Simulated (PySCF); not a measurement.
Gas-phase reaction: 2 CH₃SiH → (CH₃)₂SiH₂ + Si

Computed with PySCF and rigid-rotor harmonic-oscillator thermochemistry at 1 bar. † marks an energy on the PBE0/def2-TZVP geometry and frequencies; other levels use their own. MP2 and CCSD(T) freeze the core. Open shells (unrestricted): Si (multiplicity 3, electronic degeneracy 9); the rest are closed-shell singlets. Spin-orbit splitting is ignored; it lowers the true energy and changes the entropy of Si. B3LYP is the form with VWN-RPA correlation. CH₃SiH: computed as isolated molecules; such fragments, hydroxides, amides, oligomers or adducts are transient or little studied in the gas. MP2 isn't extrapolated to the basis-set limit; its ΔH°(298 K) is -90.3 kJ in def2-SVP and -78.8 kJ in def2-TZVPP. CCSD(T) isn't extrapolated to the basis-set limit; its ΔH°(298 K) is -70.0 kJ in def2-SVP and -60.2 kJ in def2-TZVPP. The harmonic model lacks anharmonicity and excited electronic states, which grow with temperature; levels with a mode under 35 cm⁻¹ are left out. Internal rotation in CH₃SiH, (CH₃)₂SiH₂ is treated as a harmonic vibration of one conformer, which makes the entropy rough.

| level | ΔE electronic, kJ | ΔH°(298 K), kJ | ΔS°(298 K), J/K | ΔG°(1600 K), kJ |
|---|---|---|---|---|
| B3LYP/def2-TZVP† | -61 | -45 | -56 | 40 |
| CCSD(T)/def2-SVP† | -85 | -70 | -56 | 16 |
| M06-2X/def2-TZVP† | -54 | -39 | -56 | 46 |
| MP2/def2-SVP† | -106 | -90 | -56 | -5 |
| PBE/def2-SVP | -63 | -47 | -60 | 44 |
| PBE0/def2-SVP† | -81 | -66 | -56 | 19 |
| r2SCAN/def2-TZVP† | -91 | -75 | -56 | 10 |
| ωB97M-V/def2-TZVP† | -53 | -38 | -56 | 47 |
ΔH° is lowest at MP2/def2-SVP† and highest at ωB97M-V/def2-TZVP†. No reference value is set beside these.
